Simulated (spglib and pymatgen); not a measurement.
Space group P2₁/c (No. 14); a = 7.228 Å, b = 9.838 Å, c = 12.123 Å, α = γ = 90.00°, β = 125.44°

| atom | site | symmetry | x | y | z |
|---|---|---|---|---|---|
| Cs | 4e | 1 | 0.3901 | 0.2200 | 0.2758 |
| Cs | 4e | 1 | 0.0264 | 0.1459 | 0.4103 |
| Cs | 4e | 1 | 0.7925 | 0.0254 | 0.0444 |
| Ge | 4e | 1 | 0.6697 | 0.3667 | 0.1246 |
| O | 2d | -1 | 0.5000 | 0.0000 | 0.5000 |
| O | 4e | 1 | 0.2680 | 0.9211 | 0.2190 |
| O | 4e | 1 | 0.4955 | 0.2210 | 0.0647 |
| O | 4e | 1 | 0.0849 | 0.8434 | 0.3717 |

Problem. How many optical modes are there at Γ, of which symmetry, and which show in IR and Raman spectra?

Solution. Point group 2/m, 30 atoms in the primitive cell, 90 modes. Γ = 21Ag + 21Bg + 24Au + 24Bu. Acoustic: Au + 2Bu. IR active: 23Au + 22Bu. Raman active: 21Ag + 21Bg. Silent: none. (Labels as in phonopy's character tables, standard setting.)

Structure: Materials Project mp-1178450, relaxed with DFT. Analysis: spglib and pymatgen, 0.01 Å.
